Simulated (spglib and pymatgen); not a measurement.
**NiPtF6: one structure**

```
CELL_PARAMETERS angstrom
      2.45104     1.41511     4.54170
     -2.45104     1.41511     4.54170
      0.00000    -2.83022     4.54170
ATOMIC_POSITIONS crystal
  Ni 0.00000 0.00000 0.00000
  Pt 0.50000 0.50000 0.50000
  F  0.90388 0.25259 0.59311
  F  0.09612 0.74741 0.40689
  F  0.59311 0.90388 0.25259
  F  0.40689 0.09612 0.74741
  F  0.25259 0.59311 0.90388
  F  0.74741 0.40689 0.09612
```

Convert this structure to an XYZ file.


```xyz
8
Lattice="2.4510 1.4151 4.5417 -2.4510 1.4151 4.5417 0.0000 -2.8302 4.5417" Properties=species:S:1:pos:R:3 pbc="T T T"
Ni     2.4510     1.4151     4.5417
Pt     0.0000     0.0000     6.8126
F      1.5963    -0.0421     7.9461
F     -1.5963     0.0421     5.6790
F     -0.7617     1.4035     7.9461
F      0.7617    -1.4035     5.6790
F     -0.8346    -1.3614     7.9461
F      0.8346     1.3614     5.6790
```

The structure is the DFT-relaxed one (GGA, GGA+U or r2SCAN) of Materials Project entry mp-558838. (spglib and pymatgen; tolerance 0.01 Å.)
